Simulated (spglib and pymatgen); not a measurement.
Space group P4/nmm, origin choice 1 (No. 129); a = b = 4.4439 Å, c = 10.2548 Å, α = β = γ = 90.00°

| atom | site | symmetry | x | y | z |
|---|---|---|---|---|---|
| Ce | 2c | 4mm | 0.5000 | 0.0000 | 0.2464 |
| Sb | 2a | -4m2 | 0.0000 | 0.0000 | 0.0000 |
| Sb | 2c | 4mm | 0.0000 | 0.5000 | 0.3230 |
| Au | 2b | -4m2 | 0.5000 | 0.5000 | 0.5000 |

Question: How many optical modes are there at Γ, of which symmetry, and which show in IR and Raman spectra?

Answer: Point group 4/mmm, 8 atoms in the primitive cell, 24 modes. Γ = 2A1g + 2B1g + 4Eg + 4A2u + 4Eu. Acoustic: A2u + Eu. IR active: 3A2u + 3Eu. Raman active: 2A1g + 2B1g + 4Eg. Silent: none. (Labels as in phonopy's character tables, standard setting.)

The structure is the DFT-relaxed one (GGA, GGA+U or r2SCAN) of Materials Project entry mp-1079698. By spglib and pymatgen, symprec 0.01 Å.
